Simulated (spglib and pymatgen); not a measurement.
# Rb2WSe4 in Pnma

Space group Pnma (No. 62); a = 10.173 Å, b = 7.338 Å, c = 12.983 Å, α = 90.00°, β = 90.00°, γ = 90.00°

| atom | site | symmetry | x | y | z |
|---|---|---|---|---|---|
| Rb | 4c | .m. | 0.4532 | 0.2500 | 0.1604 |
| Rb | 4c | .m. | 0.1591 | 0.2500 | 0.8868 |
| W | 4c | .m. | 0.2499 | 0.7500 | 0.0703 |
| Se | 8d | 1 | 0.1499 | 0.0051 | 0.1397 |
| Se | 4c | .m. | 0.0265 | 0.2500 | 0.6110 |
| Se | 4c | .m. | 0.2815 | 0.2500 | 0.3932 |

**Question.** Generate every atomic position in the conventional cell.

**Answer.** 28 atoms, in fractional coordinates:

```
atom       x       y       z
----  ------  ------  ------
Rb    0.0468  0.7500  0.6604
Rb    0.4532  0.2500  0.1604
Rb    0.5468  0.7500  0.8396
Rb    0.9532  0.2500  0.3396
Rb    0.1591  0.2500  0.8868
Rb    0.3409  0.7500  0.3868
Rb    0.6591  0.2500  0.6132
Rb    0.8409  0.7500  0.1132
W     0.2499  0.7500  0.0703
W     0.2501  0.2500  0.5703
W     0.7499  0.7500  0.4297
W     0.7501  0.2500  0.9297
Se    0.1499  0.0051  0.1397
Se    0.1499  0.4949  0.1397
Se    0.3501  0.5051  0.6397
Se    0.3501  0.9949  0.6397
Se    0.6499  0.0051  0.3603
Se    0.6499  0.4949  0.3603
Se    0.8501  0.5051  0.8603
Se    0.8501  0.9949  0.8603
Se    0.0265  0.2500  0.6110
Se    0.4735  0.7500  0.1110
Se    0.5265  0.2500  0.8890
Se    0.9735  0.7500  0.3890
Se    0.2185  0.7500  0.8932
Se    0.2815  0.2500  0.3932
Se    0.7185  0.7500  0.6068
Se    0.7815  0.2500  0.1068
```

The structure is the DFT-relaxed one (GGA, GGA+U or r2SCAN) of Materials Project entry mp-1192856. (spglib and pymatgen; tolerance 0.01 Å.)
